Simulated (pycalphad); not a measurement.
Source of the numbers: pycalphad with the COST 507 light-alloy database (1999); pressure 1 atm. These are 1990s assessments: newer ones move some temperatures and phases. Diffusion is slow at the low end, where real alloys seldom reach equilibrium.

Molar enthalpy of Cu-3.3Y (at.%) in equilibrium (SER reference):

```
T (°C)  H (kJ/mol)           phases
------  ----------  ---------------
1727         59.43           LIQUID
1652         57.05           LIQUID
1577         54.67           LIQUID
1502         52.29           LIQUID
1427         49.90           LIQUID
1352         47.52           LIQUID
1277         45.14           LIQUID
1202         42.76           LIQUID
1127         40.38           LIQUID
1052         38.01           LIQUID
977          29.94  LIQUID + FCC_A1
902          25.54  FCC_A1 + LIQUID
827          18.87    FCC_A1 + CU6Y
752          16.70    FCC_A1 + CU6Y
677          14.55    FCC_A1 + CU6Y
602          12.42    FCC_A1 + CU6Y
527          10.32    FCC_A1 + CU6Y
452           8.25    FCC_A1 + CU6Y
377           6.20    FCC_A1 + CU6Y
302           4.18    FCC_A1 + CU6Y
227           2.19    FCC_A1 + CU6Y
```

Cooling from 1052 °C to 827 °C, across the freezing range, releases 19.1 kJ/mol, or 297 J/g. The slope is 32 J/(mol K) in the liquid and 29 J/(mol K) just below the solidus, where it includes any heat of precipitation. Liquidus 1034 °C, solidus 880 °C. Changes were sought between steps of 75 K, so a narrower field can be missed.

Database names, with the compositions (at.%) that they take in these runs: CU6Y: Cu 85-87 Y 13-15. FCC_A1 is fcc.
